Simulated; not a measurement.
# Stack of 2H-WSSe under 2H-HfCl2, upper layer turned by 180° in a perpendicular field, part 2 of 2

Wanted: the out-of-plane response of the stack of 2H-WSSe under 2H-HfCl2, upper layer turned by 180°. A positive field points along +c.

Plane-wave DFT, PBE-D3(BJ), built-in PAW.

So far. Step 2 (Relaxing the slab): The lattice constant a goes from 3.405 to 3.264 Å.

## 3. Single point, field 0, start network

A sawtooth potential applies the field, turning back in the middle of the vacuum. With the dipole correction the typed value is the field outside the slab. The induced dipole is small, so the SCF threshold is tight.

The cell differs from the one that the last finished run ended in (c 51.363 → 27.762 Å).

The input, input.yaml:

```yaml
crystal:
  lattice:
    - [3.2636521369, 0.0, 0.0]
    - [-1.6318260684, 2.8264056596, 0.0]
    - [0.0, 0.0, 27.7622910356]
  atoms:
    - { symbol: Se, position: [0.3333333333, 0.6666666667, 0.3241807381] }
    - { symbol: W, position: [0.0, 0.0, 0.3854767065] }
    - { symbol: S, position: [0.3333333333, 0.6666666667, 0.4403398417] }
    - { symbol: Cl, position: [0.0, 0.0, 0.5494530922] }
    - { symbol: Hf, position: [0.3333333333, 0.6666666667, 0.6124667736] }
    - { symbol: Cl, position: [0.0, 0.0, 0.6758192619] }
kpoints:
  mp_grid: { grid: [18, 18, 1] }
  band_path:
    path: [[0, 0, 0], [0.5, 0, 0], [0.33333333, 0.33333333, 0], [0, 0, 0]]
    npoints: 16
hamiltonian:
  xc: pbe
  dispersion: d3bj
scf:
  occupations: { method: fermi_dirac, width: 0.02585 }
  convergence: { dr2_threshold: 1.0e-10 }
efield:
  axis: 3
  dipole_correction: true
  ramp_position: 0.97
  ramp_width: 0.06
  amplitude: 0
output:
  dos: { projected: true, e_range: [-6, 5] }
  write_potential: true
  write_density: true
  volumetric_format: npy
  elf: true
```

Run with:

```
> dft run input.yaml --threads 2 --pin off --max-ram 4096MiB --backend cpu --events-out ev --progress --plain --runs-dir out
```

Numbers of over 12 decimals in the logs are rounded to 6 here.

The log of the run:

```text
[...]
Crystal: 6 atoms, lattice volume = 256.091 Å³
Basis set: ecut = 420 eV, 5097 PW (Γ)
Bands: 46, of which v1, the nominal top of the filled ones, is band 38 counted from 1 (37 counted from 0)
Symmetry: 6 space group operations
[...]
k-points: 37 of 324 (time reversal used)
[...]
SCF iter   1: F=—  HF=-34644.731455 eV  |F-HF|=—  |Δ(HF+E_count)|=         —  Δρ=3.56e-3  dr2=6.75e-2  ethr=1.77e-3  p=-0.002 e·Å  D=-1.07e-3 V/Å  ΔV_dip=0.03 eV  dr2_dipole=2.91e-3  V_vac-E_F(+/−)=3.72/3.69 eV  ⟨swp⟩=8.3  Hψ=7263  notcnv=0  defer=1
efield: sawtooth ramp at fractional position 0.9700 (set: `efield.ramp_position`, or a place that a band, a saddle search or an elastic batch's reference lends), width 0.0600; the density the first Hamiltonian is built on has a dipole p = -0.002 e·Å; the dipole correction subtracts the counter field D = -1.07e-3 V/Å, which shifts the + side's vacuum level by +0.03 eV against the − side's; the planar-averaged density in the ramp window peaks in size at 2.4e-5 e/Å³
[...]
SCF iter   2: F=—  HF=-34644.729856 eV  |F-HF|=—  |Δ(HF+E_count)|=   1.60e-3  Δρ=1.95e-3  dr2=1.33e-2  ethr=8.88e-5  p=-0.011 e·Å  D=-7.70e-3 V/Å  ΔV_dip=0.21 eV  dr2_dipole=7.83e-4  V_vac-E_F(+/−)=3.80/3.59 eV  ⟨swp⟩=3.4  Hψ=3248  notcnv=0  defer=63
[...]
SCF iter  14: F=-34644.731069 eV  HF=-34644.731069 eV  |F-HF|=5.82e-11  |Δ(HF+E_count)|=  3.64e-11  Δρ=1.27e-7  dr2=5.87e-11  ethr=1.00e-12  p=-0.015 e·Å  D=-1.06e-2 V/Å  ΔV_dip=0.29 eV  dr2_dipole=2.10e-12  V_vac-E_F(+/−)=3.72/3.43 eV  ⟨swp⟩=9.8  Hψ=5303  notcnv=0
SCF 1 converged in 14 iterations: F = -34644.731069 eV  dr2 = 5.87e-11
[...]
NSCF: frozen V_eff on 49 k-points
efield: sawtooth ramp at fractional position 0.9700 (kept from the solve that this one continues, or follows in the run), width 0.0600; the density the first Hamiltonian is built on has a dipole p = -0.015 e·Å; the dipole correction subtracts the counter field D = -1.06e-2 V/Å, which shifts the + side's vacuum level by +0.29 eV against the − side's; the planar-averaged density in the ramp window peaks in size at 9.0e-6 e/Å³
WARN: The output density's exchange-correlation potential varies sharply where the density is thin. Do not read a vacuum level from v_tot or v_xc, or from such a field of the output density. On a cell that repeats whose density bears no net charge and no dipole along the vacuum's axis use v_es (v_loc + v_h of the components); under efield.dipole_correction with no amplitude use v_es + v_field, which holds any externa [...]
SCF converged after 14 iterations
Free energy (F): -34644.731069 eV
[...]
Internal energy: -34644.730516 eV  (E = F + TS)
E sigma→0 (E₀):  -34644.730792 eV
Entropy (-TS):   -0.000553 eV (-0.092 meV/atom)
Fermi energy:    4.024513 eV
Dipole field:    D = -0.010622 V/Å  (p = -0.015033 e·Å, saw-weighted, corrected)
Work function:   Φ+ = 3.7236 eV   Φ− = 3.4287 eV
Levels:          The Fermi level and band energies are counted from a zero that moves with the ramp; work functions are not
[...]
--- Band table (eV; the first three rows and the last of 37) ---
  k-point 0: bands = [... 34 lower, 1.0373, 1.0373, 2.3516, 3.1150, 5.2380, 5.2380, 5.4160, 5.4160, ... 4 higher]
  k-point 1: bands = [... 34 lower, 0.9687, 1.0562, 2.3416, 3.1067, 5.1775, 5.3012, 5.3167, 5.3447, ... 4 higher]
  k-point 2: bands = [... 34 lower, 0.7999, 1.0612, 2.2741, 3.0859, 4.9025, 5.1019, 5.2288, 5.2542, ... 4 higher]
  k-point 36: bands = [... 34 lower, -0.8034, 0.0869, 2.3549, 3.9967, 4.0497, 5.4482, 6.0964, 6.3805, ... 4 higher]
```

The job ended after 88 s (2 threads of Intel Xeon at 2.50GHz (Skylake/Cascade Lake), shared host; peak memory 0.85 GiB).

This step gave:

```yaml
energy_at_zero_smearing: -34644.7308 eV
work_function_upper_face: 3.724 eV
work_function_lower_face: 3.429 eV
dipole_along_the_normal: -0.01503 e·Å
step_between_the_vacuum_levels: 0.2949 eV
```

Running mean over a fixed 2.7 Å (it still follows the layers) of the planar mean; the ramp of the sawtooth is left out. Table of electron's electrostatic potential energy less the Fermi level by z:

| z (Å) | electron's electrostatic potential energy less the Fermi level (eV) |
| --- | --- |
| 4 | 3.43 |
| 5 | 3.43 |
| 6 | 3.38 |
| 7 | 2.39 |
| 8 | -1.10 |
| 9 | -5.63 |
| 10 | -10.9 |
| 11 | -11.7 |
| 12 | -8.38 |
| 13 | -2.36 |
| 14 | -1.29 |
| 15 | -3.94 |
| 16 | -9.19 |
| 17 | -9.07 |
| 18 | -9.20 |
| 19 | -3.97 |
| 20 | -0.0273 |
| 21 | 3.44 |
| 22 | 3.71 |
| 23 | 3.72 |
| 24 | 3.72 |

The density of states has structure finer than the step of the table below, so its rows give means over 0.2 eV, whole bins alone (the curve runs from -6 to 1.99 eV). Peaks (eV: height): -5.89: 13.8, -5.53: 9.61, -5.01: 12.0, -4.87: 12.0, -3.74: 8.86, -0.95: 9.28, 1.47: 9.30.

Density of states against energy, zero at the Fermi level; means over each step:

| energy (eV) | density of states (states/eV a cell) |
| --- | --- |
| -5.8 | 6.82 |
| -5.6 | 7.07 |
| -5.4 | 5.85 |
| -5.2 | 4.50 |
| -5.0 | 7.73 |
| -4.8 | 7.43 |
| -4.6 | 6.07 |
| -4.4 | 4.15 |
| -4.2 | 2.12 |
| -4.0 | 1.00 |
| -3.8 | 3.54 |
| -3.6 | 4.04 |
| -3.4 | 3.17 |
| -3.2 | 2.90 |
| -3.0 | 2.82 |
| -2.8 | 0.521 |
| -2.6 | 1.42 |
| -2.4 | 3.29 |
| -2.2 | 2.26 |
| -2.0 | 1.50 |
| -1.8 | 1.20 |
| -1.6 | 0.103 |
| -1.4 | 0.992 |
| -1.2 | 1.98 |
| -1.0 | 4.12 |
| -0.8 | 1.03 |
| -0.6 | 0.664 |
| -0.4 | 0.506 |
| -0.2 | 0.395 |
| 0.0 | 0.217 |
| 0.2 | 1.26 |
| 0.4 | 3.34 |
| 0.6 | 2.79 |
| 0.8 | 4.50 |
| 1.0 | 5.25 |
| 1.2 | 5.31 |
| 1.4 | 4.64 |
| 1.6 | 3.66 |
| 1.8 | 3.51 |

Projected DOS per atom over height of the atomic layer and energy from the Fermi level. Layers: Se W S Cl Hf Cl from below.

Values in states/eV, 22 rows by 6 columns, each cell a mean:
```
0.36 1.16 0.49 0.08 0.89 0.10
0.50 1.74 0.56 0.10 0.90 0.11
0.58 2.71 0.76 0.12 0.88 0.12
0.65 2.44 0.36 0.02 0.15 0.02
0.67 1.73 0.28 0.00 0.05 0.00
0.01 0.14 0.01 0.01 0.14 0.01
0.00 0.00 0.00 0.02 0.41 0.02
0.00 0.01 0.01 0.07 1.00 0.07
0.00 0.02 0.01 0.20 2.45 0.19
0.00 0.02 0.01 0.05 0.55 0.05
0.09 0.76 0.21 0.00 0.02 0.01
0.29 1.55 0.44 0.00 0.01 0.00
0.23 1.23 0.42 0.00 0.01 0.00
0.85 0.41 0.45 0.00 0.00 0.00
1.31 0.80 0.75 0.01 0.00 0.00
1.80 0.94 1.34 0.01 0.01 0.00
0.49 0.33 0.37 0.01 0.00 0.01
0.42 0.90 0.80 0.73 0.19 0.83
0.77 1.08 1.17 1.74 0.27 1.66
0.75 0.82 1.08 1.49 0.28 1.40
0.44 0.48 0.51 2.20 0.46 2.06
1.08 1.07 1.22 1.44 0.39 1.78
```
Columns: height of the atomic layer (Å) from 9 to 18.8 (not evenly spaced); rows upwards: energy from the Fermi level (eV) from -5.96 to 1.96.

The electronic bands at the labelled points (eV, zero at the Fermi level):

| point | band 35 | band 36 | band 37 | band 38 | band 39 | band 40 | band 41 | band 42 |
| --- | --- | --- | --- | --- | --- | --- | --- | --- |
| Γ | -2.99 | -2.99 | -1.67 | -0.91 | 1.21 | 1.21 | 1.39 | 1.39 |
| halfway | -3.33 | -3.31 | -2.43 | -1.11 | 0.44 | 0.82 | 1.18 | 1.56 |
| M | -3.74 | -2.74 | -2.56 | -1.41 | 0.91 | 1.27 | 2.13 | 2.54 |
| halfway | -4.37 | -3.75 | -2.04 | -0.77 | 0.61 | 1.54 | 1.92 | 2.64 |
| K | -4.83 | -3.94 | -1.67 | -0.03 | 0.03 | 1.42 | 2.07 | 2.36 |
| halfway | -3.77 | -3.06 | -2.37 | -0.94 | 0.18 | 0.90 | 0.95 | 1.41 |
| Γ | -2.99 | -2.99 | -1.67 | -0.91 | 1.21 | 1.21 | 1.39 | 1.39 |

Valence density in the ca plane at fractional y = 0.667, with atoms of Se and S and Hf within 0.2 Å of it. It is the smooth field of the valence electrons, not physical close to the nuclei.

Ten steps, logarithmic in the rise over the least value, from '0' (0 e/Å³) to '9' (26 e/Å³), each cell a mean:
```
00000000000000000001111222111100000122211111
00000000000000000001111222111000000122211111
00000000000000000012221122222210000111111222
00000000000000000135532111233321000001114665
00000000000000001258962111232332100000137997
00000000000000001259963111232232100000137998
00000000000000000235642111233332000001125775
00000000000000000112222122222211000111112332
```
Columns run along c (16.0 Å, from fractional 0.07 to 0.64 of the cell), rows up along a (3.3 Å). Atoms in or near the plane, at fractional coordinates: Se at (0.32, 0.33), S at (0.44, 0.33), Hf at (0.61, 0.33).

Electrostatic potential energy in the ca plane at fractional y = 0.667, with atoms of Se and S and Hf within 0.2 Å of it. With pseudopotentials it is smooth inside the atoms' cores, unlike the true potential.

Values in eV, 5 rows by 16 columns, each cell a mean:
```
  8   7   6   4  -4 -11   3   7   7   0   2   2   2  -1   7   8
  8   7   5  -3  -2  -5  -1   4   7   3   0  -7   0   3   7   8
  8   7  -3 -12  -6   0 -27 -11   7   6  -9 -33 -11   5   7   8
  8   7  -5  -8  -8  -1 -30 -15   7   6 -12 -34 -14   6   7   8
  8   7   2 -11  -3  -2 -10   0   7   4  -2 -19  -3   4   7   8
```
Columns run along c (16.0 Å, from fractional 0.21 to 0.78 of the cell; values clipped at the 3rd and 97th percentile), rows up along a (3.3 Å). Atoms in or near the plane, at fractional coordinates: Se at (0.32, 0.33), S at (0.44, 0.33), Hf at (0.61, 0.33).

ELF in the ca plane at fractional y = 0.667, with atoms of Se and S and Hf within 0.2 Å of it. It is the smooth field of the valence electrons, not physical close to the nuclei.

Values, 5 rows by 16 columns, each cell a mean:
```
0.19 0.28 0.25 0.21 0.23 0.05 0.50 0.76 0.32 0.26 0.69 0.71 0.20 0.01 0.00 0.00
0.55 0.56 0.25 0.37 0.60 0.24 0.35 0.65 0.23 0.23 0.55 0.57 0.12 0.00 0.00 0.00
0.78 0.59 0.34 0.61 0.64 0.67 0.06 0.18 0.51 0.67 0.18 0.11 0.01 0.00 0.00 0.00
0.74 0.47 0.34 0.58 0.46 0.74 0.04 0.11 0.63 0.76 0.16 0.06 0.01 0.00 0.00 0.00
0.74 0.69 0.29 0.51 0.77 0.42 0.22 0.47 0.27 0.36 0.39 0.39 0.07 0.00 0.00 0.00
```
Columns run along c (16.0 Å, from fractional 0.29 to 0.87 of the cell), rows up along a (3.3 Å). Atoms in or near the plane, at fractional coordinates: Se at (0.32, 0.33), S at (0.44, 0.33), Hf at (0.61, 0.33).

The work function of the upper face is 3.72 eV.

## 4. Single point, field 0.1 V/Å

input.yaml, as its differences from that of step 3:

```diff
@@ -26,7 +26,6 @@
   dipole_correction: true
-  ramp_position: 0.97
-  ramp_width: 0.06
-  amplitude: 0
+  ramp_position: 0.9539
+  ramp_width: 0.0857
+  amplitude: 0.1
 output:
-  dos: { projected: true, e_range: [-6, 5] }
   write_potential: true
@@ -34,2 +33 @@
   volumetric_format: npy
-  elf: true
```

The log of the run:

```text
[...]
Crystal: 6 atoms, lattice volume = 256.091 Å³
Basis set: ecut = 420 eV, 5097 PW (Γ)
Bands: 46, of which v1, the nominal top of the filled ones, is band 38 counted from 1 (37 counted from 0)
Symmetry: 6 space group operations
[...]
k-points: 37 of 324 (time reversal used)
[...]
k-point 0: bands = [... 34 lower, 1.0042, 1.0042, 2.3290, 3.1330, 5.2082, 5.2082, 5.4277, 5.4277, ... 4 higher]
  k-point 1: bands = [... 34 lower, 0.9355, 1.0210, 2.3177, 3.1260, 5.1452, 5.2729, 5.2811, 5.3668, ... 4 higher]
  k-point 2: bands = [... 34 lower, 0.7661, 1.0229, 2.2471, 3.1078, 4.8617, 5.0857, 5.2221, 5.2406, ... 4 higher]
  k-point 36: bands = [... 34 lower, -0.8342, 0.0520, 2.3222, 3.9658, 4.0709, 5.4167, 6.0620, 6.4022, ... 4 higher]
[key lines of the parts left out:]
SCF converged after 17 iterations
Free energy (F): -34644.732393 eV
Fermi energy:    4.021928 eV
Dipole field:    D = 0.029329 V/Å  (p = 0.041507 e·Å, saw-weighted, corrected)
```

It took 87 s on 2 threads; peak memory 0.84 GiB; 2.8 min of CPU time.

The dipole is 0.0415 e·Å, 0.0565 e·Å from its value without field.

## 5. Atoms held, field -0.1 V/Å

input.yaml, as its differences from that of step 4:

```diff
@@ -28,3 +28,3 @@
   ramp_width: 0.0857
-  amplitude: 0.1
+  amplitude: -0.1
 output:
```

The log of the run:

```text
[...]
Crystal: 6 atoms, lattice volume = 256.091 Å³
Basis set: ecut = 420 eV, 5097 PW (Γ)
Bands: 46, of which v1, the nominal top of the filled ones, is band 38 counted from 1 (37 counted from 0)
Symmetry: 6 space group operations
[...]
k-points: 37 of 324 (time reversal used)
[...]
k-point 0: bands = [... 34 lower, 1.0699, 1.0699, 2.3734, 3.1000, 5.2668, 5.2668, 5.4004, 5.4004, ... 4 higher]
  k-point 1: bands = [... 34 lower, 1.0014, 1.0909, 2.3648, 3.0904, 5.2090, 5.3218, 5.3281, 5.3553, ... 4 higher]
  k-point 2: bands = [... 34 lower, 0.8331, 1.0991, 2.3007, 3.0668, 4.9420, 5.1101, 5.2276, 5.2857, ... 4 higher]
  k-point 36: bands = [... 34 lower, -0.7724, 0.1216, 2.3871, 4.0269, 4.0312, 5.4791, 6.1303, 6.3615, ... 4 higher]
[key lines of the parts left out:]
SCF converged after 14 iterations
Free energy (F): -34644.735407 eV
Fermi energy:    4.029555 eV
Dipole field:    D = -0.050688 V/Å  (p = -0.071737 e·Å, saw-weighted, corrected)
```

Elapsed: 86 s, on 2 threads; peak memory 0.84 GiB.

The dipole is -0.0717 e·Å, -0.0567 e·Å from its value without field.

## 6. Response, atoms held

This step: plane-wave DFT, PBE-D3(BJ), built-in PAW; response to a field along the normal, atoms held.

The dipoles give the slope, and the difference of two potentials shows where the field is screened.

This step gave:

| Property | Result |
| --- | --- |
| equivalent conductor thickness p/(ε₀AE) | 11.11 Å |
| distance between the outer atoms | 9.762 Å |

Table of dipole of the cell by applied field:

| applied field (V/Å) | dipole of the cell (e·Å) |
| --- | --- |
| -0.1000 | -0.0717 |
| 0.0000 | -0.0150 |
| 0.1000 | 0.0415 |

Local field over the applied field, running mean. From the potentials at -0.1 and 0.1 V/Å; running mean over 2.8 Å. The local field over applied field by z:

| z (Å) | local field over applied field |
| --- | --- |
| 4.5 | 0.998 |
| 5.0 | 0.994 |
| 5.5 | 0.982 |
| 6.0 | 0.953 |
| 6.5 | 0.886 |
| 7.0 | 0.766 |
| 7.5 | 0.616 |
| 8.0 | 0.454 |
| 8.5 | 0.295 |
| 9.0 | 0.168 |
| 9.5 | 0.0882 |
| 10.0 | 0.0467 |
| 10.5 | 0.0290 |
| 11.0 | 0.0277 |
| 11.5 | 0.0354 |
| 12.0 | 0.0491 |
| 12.5 | 0.0837 |
| 13.0 | 0.119 |
| 13.5 | 0.138 |
| 14.0 | 0.139 |
| 14.5 | 0.126 |
| 15.0 | 0.0981 |
| 15.5 | 0.0642 |
| 16.0 | 0.0521 |
| 16.5 | 0.0672 |
| 17.0 | 0.0811 |
| 17.5 | 0.0950 |
| 18.0 | 0.131 |
| 18.5 | 0.212 |
| 19.0 | 0.325 |
| 19.5 | 0.460 |
| 20.0 | 0.617 |
| 20.5 | 0.769 |
| 21.0 | 0.889 |
| 21.5 | 0.956 |
| 22.0 | 0.984 |
| 22.5 | 0.994 |
| 23.0 | 0.998 |
| 23.5 | 0.999 |

Electrons, planar mean, per unit field. Table of induced electron density by z:

| z (Å) | induced electron density (e/Å³ per V/Å) |
| --- | --- |
| 5 | 2.2e-5 |
| 6 | 1.9e-4 |
| 7 | 0.00126 |
| 8 | 0.00349 |
| 9 | 8.5e-4 |
| 10 | -7.3e-4 |
| 11 | 2.4e-4 |
| 12 | -3.5e-4 |
| 13 | -0.00113 |
| 14 | 4.3e-4 |
| 15 | 6.6e-4 |
| 16 | -1.9e-4 |
| 17 | -0.00114 |
| 18 | 0.00109 |
| 19 | -0.00168 |
| 20 | -0.00279 |
| 21 | -4.6e-4 |
| 22 | -5.8e-5 |
| 23 | -7.6e-6 |

By hand: between -0.1 and 0.1 V/Å the dipole changes by 0.1132 e·Å, a slope of 0.5662 e·Å²/V. A perfect conductor of thickness t has p = ε₀AEt, so t = 180.95 × 0.5662 / 9.224 = 11.11 Å (e/ε₀ = 180.95 V·Å, A in Å²).

The induced dipole is that of a conductor 11.11 Å thick.

## 7. Results

| Property | Result |
| --- | --- |
| gap without field | none |
| work function, upper face | 3.72 eV |
| step between the vacuum levels | 0.295 eV |
| equivalent conductor thickness, atoms held | 11.1 Å |

**Reading.** The induced dipole equals that of a perfect conductor 11.11 Å thick, while the outer atoms lie 9.76 Å apart. The two faces differ: the vacuum level above lies 0.29 eV higher than the one below. There is no gap over 0.03 eV, with or without the field. The main runs have no spin polarisation; a magnetic state could lie lower and would change these results. Spin-orbit coupling is left out, which matters for the bands of elements this heavy.

[Logs are printed without paths, hosts, clocks, repeated set-up lines and the standing remarks that a program may print on its own settings, such as how far it seeks lower states.]

[Hosts, paths, dates, database ids (printed as entryN), source tags and the programs' standing remarks are cut or masked in the printed files.]

[Maps of the electrostatic potential energy from the program leave out the sawtooth potential of an applied field or a dipole correction, so their vacuum need not be flat; planar profiles and work functions include it.]

[The density of states shown here was stored with 400 of the rows of the run's finer table, so its peaks can read low, often by over a quarter, or be missed, and its means over a window can be off by a tenth or more.]
